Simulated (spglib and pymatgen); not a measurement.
Ho$_{2}$BiO$_{2}$: tetragonal, a = 3.8398 Å, b = 3.8398 Å, c = 13.3948 Å, α = 90.00°, β = 90.00°, γ = 90.00°.

Q: Give the spacings of the planes (0 -1 3) and (1 -1 2) and the angle between them.

A: d(0 -1 3) = 2.911 Å, d(1 -1 2) = 2.516 Å, angle between normals 42.1°; both lie in the zone [131].

Q: Give the spacings of the planes (3 -1 2) and (-2 2 3) and the angle between them.

A: d(3 -1 2) = 1.195 Å, d(-2 2 3) = 1.299 Å, angle between normals 142.2°; both lie in the zone [-7 -13 4].

Q: Give the spacings of the planes (301) and (-2 3 -1) and the angle between them.

A: d(301) = 1.274 Å, d(-2 3 -1) = 1.062 Å, angle between normals 123.9°; both lie in the zone [-3 1 9].

The structure is the DFT-relaxed one (GGA, GGA+U or r2SCAN) of Materials Project entry mp-1067937. By spglib and pymatgen, symprec 0.01 Å.
